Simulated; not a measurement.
# Convergence test for Ca2TcO4 (I4/mmm, 7 atoms in the cell)

```xyz
7
Lattice="-1.7328 1.7328 6.0706 1.7328 -1.7328 6.0706 1.7328 1.7328 -6.0706" Properties=species:S:1:pos:R:3 pbc="T T T"
Tc     0.0000     0.0000     0.0000
Ca     0.0000     0.0000     4.3799
Ca     0.0000     0.0000     7.7613
O      0.0000     1.7328     0.0000
O      1.7328     0.0000     0.0000
O      0.0000     0.0000     2.2146
O      0.0000     0.0000     9.9266
```

Method of the run: PBE, harder PAW files (source: dft) (plane waves).

The starting cell was generated: these elements placed on a structure prototype, without a prior relaxation; it need not be a known phase or ordering of this composition. Its lattice was rescaled by a random factor within 2.5 % of one. Spin polarisation is off; with an odd number of electrons in the cell that forces a metal, and a magnetic state may lie lower. In the base run, with a pressure of about 56 GPa the cell is away from its equilibrium volume at this level. In the base run, forces exceed 1 eV/Å. The program's pressure includes its estimate of the finite-basis (Pulay) stress.

Held fixed: kpoints.mp_grid.grid = 7 7 7; hamiltonian.xc = pbe; hamiltonian.pseudopotentials = {kind: paw, source: dft}; scf.occupations.method = gaussian; scf.occupations.width = 0.272 eV.

ΔF is the free energy per atom less that of the last row (1860 eV).

The first pressure column holds the program's estimate of the finite-basis (Pulay) stress, which hides part of the cutoff error; the other is without it.

```
basis.ecutwfc  ΔF (meV/atom)  pressure (GPa)  largest force (eV/Å)  pressure at a fixed set of plane waves (GPa)  plane waves  rough core time (s)
-------------  -------------  --------------  --------------------  --------------------------------------------  -----------  -------------------
370 eV                2150.2           55.78                 2.847                                        -50.02         1191                    9
465 eV                 595.0           56.08                 2.934                                         15.79         1681                   10
560 eV                 143.6           55.44                 2.914                                         42.59         2195                   10
650 eV                  32.3           55.53                 2.918                                         51.66         2721                   20
745 eV                   5.1           55.51                 2.918                                         54.70         3379                   20
835 eV                  0.84           55.51                 2.918                                         55.39         4009                   30
930 eV                  0.43           55.51                 2.918                                         55.50         4711                   30
1070 eV                 0.31           55.51                 2.918                                         55.49         5833                   40
1210 eV                 0.18           55.51                 2.918                                         55.50         6963                   50
1395 eV                 0.14           55.51                 2.918                                         55.50         8613                   50
1630 eV                 0.05           55.51                 2.918                                         55.50        10891                   90
1860 eV                 0.00           55.51                 2.918                                         55.50        13235                  100
```

Largest force within 0.005 eV/Å of the last row: from basis.ecutwfc = 560 eV on; the one before it is off by 0.016 eV/Å. The value it settles on is 2.918 eV/Å at this level of theory and with the other settings as held.

Keys are those of the program.
